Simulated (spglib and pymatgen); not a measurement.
**Tb$_{3}$Se$_{2}$NO in C2/m**

Space group C2/m (No. 12); a = 15.6045 Å, b = 3.9390 Å, c = 9.7655 Å, α = 90.00°, β = 97.38°, γ = 90.00°

| atom | site | symmetry | x | y | z |
|---|---|---|---|---|---|
| Tb | 4i | m | 0.3914 | 0.0000 | 0.0542 |
| Tb | 4i | m | 0.0439 | 0.0000 | 0.2606 |
| Tb | 4i | m | 0.1976 | 0.0000 | 0.6749 |
| Se | 4i | m | 0.2121 | 0.0000 | 0.1501 |
| Se | 4i | m | 0.3710 | 0.0000 | 0.5263 |
| N | 4i | m | 0.0981 | 0.0000 | 0.8129 |
| O | 4i | m | 0.0358 | 0.5000 | 0.1398 |

Question: Decompose the zone-centre vibrations into irreducible representations and say which are IR or Raman active.

Answer: Point group 2/m, 14 atoms in the primitive cell, 42 modes. Γ = 14Ag + 7Bg + 7Au + 14Bu. Acoustic: Au + 2Bu. IR active: 6Au + 12Bu. Raman active: 14Ag + 7Bg. Silent: none. (Labels as in phonopy's character tables, standard setting.)

The structure is the DFT-relaxed one (GGA, GGA+U or r2SCAN) of Materials Project entry mp-1104046. By spglib and pymatgen, symprec 0.01 Å.
